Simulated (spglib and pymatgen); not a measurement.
# Dy5(MoO6)2 structure problem

```yaml
crystal:
  lattice:
    - [6.11556, -2.85326, 0.00000]
    - [6.11556, 2.85326, 0.00000]
    - [-2.33040, 0.00000, 7.13920]
  atoms:
    - { symbol: Dy, position: [0.30580, 0.30580, 0.63940] }
    - { symbol: Dy, position: [0.69420, 0.69420, 0.36060] }
    - { symbol: Dy, position: [0.31490, 0.31490, 0.17850] }
    - { symbol: Dy, position: [0.68510, 0.68510, 0.82150] }
    - { symbol: Dy, position: [0.00000, 0.00000, 0.50000] }
    - { symbol: Mo, position: [0.21690, 0.78310, 0.00000] }
    - { symbol: Mo, position: [0.78310, 0.21690, 0.00000] }
    - { symbol: O, position: [0.41920, 0.90780, 0.08280] }
    - { symbol: O, position: [0.58080, 0.09220, 0.91720] }
    - { symbol: O, position: [0.09220, 0.58080, 0.91720] }
    - { symbol: O, position: [0.90780, 0.41920, 0.08280] }
    - { symbol: O, position: [0.59240, 0.09740, 0.42490] }
    - { symbol: O, position: [0.40760, 0.90260, 0.57510] }
    - { symbol: O, position: [0.90260, 0.40760, 0.57510] }
    - { symbol: O, position: [0.09740, 0.59240, 0.42490] }
    - { symbol: O, position: [0.99920, 0.99920, 0.20490] }
    - { symbol: O, position: [0.00080, 0.00080, 0.79510] }
    - { symbol: O, position: [0.50060, 0.50060, 0.18220] }
    - { symbol: O, position: [0.49940, 0.49940, 0.81780] }
```

Problem. Give it as an XYZ file.

Solution. 
```xyz
19
Lattice="6.1156 -2.8533 0.0000 6.1156 2.8533 0.0000 -2.3304 0.0000 7.1392" Properties=species:S:1:pos:R:3 pbc="T T T"
Dy     2.2502     0.0000     4.5648
Dy     7.6505     0.0000     2.5744
Dy     3.4356     0.0000     1.2743
Dy     6.4651     0.0000     5.8649
Dy    -1.1652     0.0000     3.5696
Mo     6.1156     1.6155     0.0000
Mo     6.1156    -1.6155     0.0000
O      7.9224     1.3941     0.5911
O      1.9783    -1.3941     6.5481
O      1.9783     1.3941     6.5481
O      7.9224    -1.3941     0.5911
O      3.2283    -1.4124     3.0334
O      6.6724     1.4124     4.1058
O      6.6724    -1.4124     4.1058
O      3.2283     1.4124     3.0334
O     11.7438     0.0000     1.4628
O     -1.8431     0.0000     5.6764
O      5.6983     0.0000     1.3008
O      4.2024     0.0000     5.8384
```

Coordinates from mp-1105361 of the Materials Project (computed, not measured). (spglib and pymatgen; tolerance 0.01 Å.)
